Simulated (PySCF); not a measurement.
Gas-phase reaction: 3 CrO₂Cl₂ + O₃ = 3 CrO₃ + 3 Cl₂

Method: PySCF energies plus ideal-gas RRHO corrections (1 bar). † marks an energy on the PBE0/def2-TZVP geometry and frequencies; other levels use their own. 6-31G* has spherical d functions here. All species are closed-shell singlets. Strong static correlation: O₃, CrO₃.

HF/def2-TZVP† gives ΔH°(298 K) = 367 kJ.

Question: What do PBE/def2-SVP, HF/6-31G*, r2SCAN/def2-TZVP† give?

Answer: PBE/def2-SVP: 607 kJ; HF/6-31G*: 352 kJ; r2SCAN/def2-TZVP†: 594 kJ. For scale, ΔH°(298 K) is 367 kJ at this level, 491 kJ at ωB97M-V/def2-TZVP†, and runs from 352 to 1027 kJ over the 20 levels computed.
